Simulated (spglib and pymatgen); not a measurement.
Simulated powder pattern, Cu Kα1, λ = 1.54056 Å (kinematic, ideal powder, no thermal factors, no anomalous dispersion; the 14 strongest lines at most, above 1 %, up to 2θ = 90°):

```tsv
2θ (°)	I/Imax (%)
14.18	100
17.82	55
23.63	89
24.32	58
25.92	26
30.32	40
30.50	40
30.61	40
31.05	32
31.18	65
32.60	24
42.24	24
42.99	25
45.50	29
```

Pick the candidate that matches the pattern.
A. LaSClO4, P2₁/c (No. 14), a = 6.8249 Å, b = 8.2270 Å, c = 8.7351 Å, α = γ = 90.00°, β = 113.84°
B. La3Si2ClO8, C2/c (No. 15), a = 14.6561 Å, b = 6.5661 Å, c = 8.9067 Å, α = γ = 90.00°, β = 98.15°
C. La3W(ClO2)3, P6₃/m (No. 176), a = b = 9.4343 Å, c = 5.4442 Å, α = β = 90.00°, γ = 120.00°
D. GdSClO4, P2₁/c (No. 14), a = 9.5491 Å, b = 6.6395 Å, c = 6.8848 Å, α = γ = 90.00°, β = 105.07°

A, LaSClO4, P2₁/c (No. 14), a = 6.8249 Å, b = 8.2270 Å, c = 8.7351 Å, α = γ = 90.00°, β = 113.84°

Other candidates: La3Si2ClO8, DFT-relaxed, Materials Project mp-558985; GdSClO4, DFT-relaxed, Materials Project mp-558122; La3W(ClO2)3, DFT-relaxed, Materials Project mp-23117.

Coordinates from mp-559820 of the Materials Project (computed, not measured). Worked out with spglib and pymatgen to 0.01 Å.
